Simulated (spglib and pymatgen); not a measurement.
Space group Fm-3m (No. 225); a = b = c = 9.911 Å, α = β = γ = 90.00°

```json
[
 {"atom": "Cs", "site": "8c", "symmetry": "-43m", "x": "0.2500", "y": "0.2500", "z": "0.2500"},
 {"atom": "Cs", "site": "4b", "symmetry": "m-3m", "x": "0.5000", "y": "0.5000", "z": "0.5000"},
 {"atom": "Y", "site": "4a", "symmetry": "m-3m", "x": "0.0000", "y": "0.0000", "z": "0.0000"},
 {"atom": "F", "site": "24e", "symmetry": "4m.m", "x": "0.0000", "y": "0.0000", "z": "0.2182"}
]
```

Task: With the formal charges Cs +1, Y +3, F -1, give the electrostatic site potentials and the Ewald energy per formula unit.

Result: Ewald energy -84.52 eV per Cs3YF6 (-8155 kJ/mol). Potentials: Cs (8c) -7.75 V, Cs (4b) -10.01 V, Y (4a) -27.18 V, F (24e) 10.33 V (zero of potential: the cell average). This is the point-charge term alone, without repulsion, polarisation or covalency.

Coordinates from mp-1113151 of the Materials Project (computed, not measured). Worked out with spglib and pymatgen to 0.01 Å.
